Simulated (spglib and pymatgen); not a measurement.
Consider the following.

```yaml
crystal:
  lattice:
    - [4.03513, 0.00000, 0.00000]
    - [0.00000, 4.03513, 0.00000]
    - [0.00000, 0.00000, 6.98267]
  atoms:
    - { symbol: Nd, position: [0.50000, 0.00000, 0.68890] }
    - { symbol: Nd, position: [0.00000, 0.50000, 0.31110] }
    - { symbol: Co, position: [0.00000, 0.00000, 0.00000] }
    - { symbol: Co, position: [0.50000, 0.50000, 0.00000] }
    - { symbol: Si, position: [0.00000, 0.50000, 0.83577] }
    - { symbol: Si, position: [0.50000, 0.00000, 0.16423] }
```

Q: Find the space group, the conventional cell and the occupied Wyckoff positions.

A: Tetragonal, point group 4/mmm, Pearson symbol tP6; the primitive cell holds 6 atoms. Sites, in one of the equivalent choices of origin:

Space group P4/nmm, origin choice 1 (No. 129); a = 4.035 Å, b = 4.035 Å, c = 6.983 Å, α = 90.00°, β = 90.00°, γ = 90.00°

| atom | site | symmetry | x | y | z |
|---|---|---|---|---|---|
| Nd | 2c | 4mm | 0.0000 | 0.5000 | 0.3111 |
| Co | 2a | -4m2 | 0.0000 | 0.0000 | 0.0000 |
| Si | 2c | 4mm | 0.5000 | 0.0000 | 0.1642 |

Structure: Materials Project mp-21890, relaxed with DFT. (spglib and pymatgen; tolerance 0.01 Å.)
